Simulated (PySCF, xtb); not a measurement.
C2H6As, SMILES C[As]C, multiplicity 2.

Harmonic wavenumbers (cm⁻¹) from GFN2-xTB in xtb 6.7.1 at its own minimum, in rising order: 119, 147, 219, 566, 573, 768, 773, 774, 866, 1309, 1322, 1459, 1462, 1468, 1470, 2967, 2971, 2975, 2980, 3010, 3013.

Question: What does PBE-D3(BJ)/def2-SVP (PySCF) give at its own minimum? (The exact figures need the calculation; the answer reports its results.)

Answer: 115, 140, 215, 563, 566, 717, 729, 747, 874, 1196, 1214, 1372, 1374, 1385, 1389, 2963, 2964, 3060, 3061, 3089, 3089. Paired by order, the mean absolute difference is 50 cm⁻¹ and the zero-point energies are 44.6 and 44.1 kcal/mol.
